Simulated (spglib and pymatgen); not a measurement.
Total pair distribution g(r) of the ideal crystal, all pairs weighted alike, broadened by a Gaussian of σ = 0.08 Å:

```json
[
 {"r (Å)": "2.9", "g(r)": "0.00"},
 {"r (Å)": "3.0", "g(r)": "0.04"},
 {"r (Å)": "3.1", "g(r)": "0.68"},
 {"r (Å)": "3.2", "g(r)": "3.23"},
 {"r (Å)": "3.3", "g(r)": "4.38"},
 {"r (Å)": "3.4", "g(r)": "3.54"},
 {"r (Å)": "3.5", "g(r)": "2.75"},
 {"r (Å)": "3.6", "g(r)": "1.73"},
 {"r (Å)": "3.7", "g(r)": "1.69"},
 {"r (Å)": "3.8", "g(r)": "0.95"},
 {"r (Å)": "3.9", "g(r)": "0.18"},
 {"r (Å)": "4.0", "g(r)": "0.16"},
 {"r (Å)": "4.1", "g(r)": "0.56"},
 {"r (Å)": "4.2", "g(r)": "0.54"},
 {"r (Å)": "4.3", "g(r)": "0.43"},
 {"r (Å)": "4.4", "g(r)": "0.75"},
 {"r (Å)": "4.5", "g(r)": "1.61"},
 {"r (Å)": "4.6", "g(r)": "2.74"},
 {"r (Å)": "4.7", "g(r)": "2.41"},
 {"r (Å)": "4.8", "g(r)": "0.78"},
 {"r (Å)": "4.9", "g(r)": "0.07"},
 {"r (Å)": "5.0", "g(r)": "0.00"},
 {"r (Å)": "5.1", "g(r)": "0.00"},
 {"r (Å)": "5.2", "g(r)": "0.03"},
 {"r (Å)": "5.3", "g(r)": "0.29"},
 {"r (Å)": "5.4", "g(r)": "0.87"},
 {"r (Å)": "5.5", "g(r)": "1.48"},
 {"r (Å)": "5.6", "g(r)": "1.16"},
 {"r (Å)": "5.7", "g(r)": "0.29"},
 {"r (Å)": "5.8", "g(r)": "0.03"},
 {"r (Å)": "5.9", "g(r)": "0.14"},
 {"r (Å)": "6.0", "g(r)": "0.59"}
]
```

Question: Which structure gives this pair distribution?
(A) La2Te3, I-42d (No. 122), a = b = 9.7046 Å, c = 29.1874 Å, α = β = γ = 90.00°
(B) LaNd3, I4/mmm (No. 139), a = b = 5.2595 Å, c = 10.4247 Å, α = β = γ = 90.00°
(C) Te2Mo, P-3m1 (No. 164), a = b = 3.5614 Å, c = 38.9903 Å, α = β = 90.00°, γ = 120.00°
(D) Te2Mo, P-3m1 (No. 164), a = b = 3.5604 Å, c = 24.8113 Å, α = β = 90.00°, γ = 120.00°

Answer: A, La2Te3, I-42d (No. 122), a = b = 9.7046 Å, c = 29.1874 Å, α = β = γ = 90.00°

Other candidates: Te2Mo, DFT-relaxed, Materials Project mp-1023938; Te2Mo, DFT-relaxed, Materials Project mp-1030319; LaNd3, DFT-relaxed, Materials Project mp-1185124.

Structure: Materials Project mp-32755, relaxed with DFT. Worked out with spglib and pymatgen to 0.01 Å.
